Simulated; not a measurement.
A user runs the unnamed code on Si2Ru (Fm-3m, 3 atoms in the cell) and asks whether the run is sound. The aim is a self-consistent single point with DFT, PBE, plane waves, default PAW files.

Cell that was meant: a = 4.1139 Å, b = 4.1139 Å, c = 4.1139 Å, α = 60.00°, β = 60.00°, γ = 60.00°.

Part of the input:

Input for the unnamed code:
```yaml
  xc: pbe
  pseudopotentials: { kind: paw }
scf:
  occupations: { method: fixed }
output:
  forces: true
  eigenvalues: true
```

Output (repeated stretches shortened):

```
WARN basis.ecutwfc = 420 eV, the default
WARN dft: RAYON_NUM_THREADS=1 ignored (pool sized by the plan → 1); use --threads N
   [... lines left out ...]
Symmetry: 48 space group operations
Space group: Fm-3m (ITA 225), of the structure as read, at distance tolerance 3.7e-5 Å
k-points: 47 of 1000
Initial density: superposition of atomic densities (neutral atoms: chi_scale 0, normalization atom), corrected by the library's trained network
Initial wavefunctions: pseudopotential atomic-orbital guess
Eigensolver: davidson
Functional: x = pbe(κ = 0.804, μ = 0.2195149727645171), c = pbe(β = 0.06672455060314922)
SCF iter   1: F=—  HF=-7150.335426 eV  |F-HF|=—  |Δ(HF+E_count)|=         —  Δρ=1.29e-2  dr2=4.66e-2  ethr=1.77e-3  ⟨swp⟩=5.0  Hψ=3539  notcnv=0  defer=93
all-band conjugate gradients solve this SCF's bands
   [... lines left out ...]
WARN: the bands overlap at the fill by count (12 filled at each k-point of a channel) …
SCF 1 converged in 6 iterations: F = -7150.325666 eV  dr2 = 3.11e-8
Free energy (F): -7150.325666 eV
Internal energy: -7150.325666 eV  (E = F + TS)
E sigma→0 (E₀):  -7150.325666 eV
Fermi energy:    16.005482 eV
--- Forces (eV/Å), atoms counted from 1 ---
  atom   1  Ru    -0.00000000     0.00000000     0.00000000
   [... zero for the other atoms too ...]
--- Stress (GPa, compression-positive) ---
       -5.934971       0.000000      -0.000000
        0.000000      -5.934971      -0.000000
        0.000000      -0.000000      -5.934971
  P = ⅓ Tr σ = -5.9350 GPa (-59.350 kbar)
  The stress holds the Pulay correction. Without it, at fixed plane waves, as pw.x and ABINIT print it: P = -5.9708 GPa
```

Q: Can these results be used? Check the input.

A: The run is not sound. The fault is fixed (insulator-type) occupations in a metal. A metal has bands that cross the Fermi level, so filling the same number of bands at every k-point puts electrons into the wrong states. To fix it, use a smearing (or tetrahedra) with enough empty bands. The run converged in 6 iterations without an error; against the sound input the free energy goes up by 191 meV/atom and the pressure goes from -9.90 to -5.93 GPa. The full log also holds (shortened here): “WARN: iter 1: σ=0 fill of 12 bands saw a band overlap (occupied 15.9679 eV > unoccupied 10.6511 eV) — on an unconverged iterate often a transient of an (band_overlap_at_count)”.

An input that runs soundly differs in these lines (not the only fix; some lines may just follow from the change or write a value another way):
```diff
-  occupations: { method: fixed }
+  occupations: { method: cold, width: 0.136 eV }
```

With that input, the run converged in 6 iterations: free energy E − TS (on the zero of these files) -7150.8977 eV; Fermi level (on the code's own zero) 11.80 eV; pressure -9.90 GPa (DFT, PBE, plane waves, default PAW files).

On the sound input: the starting cell was generated: these elements placed on a structure prototype, without a prior relaxation; it need not be a known phase or ordering of this composition. Its lattice was rescaled by a random factor within 2.5 % of one. Spin polarisation is off. With a pressure of about -10 GPa the cell is away from its equilibrium volume at this level. The unnamed code's pressure includes its estimate of the finite-basis (Pulay) stress.
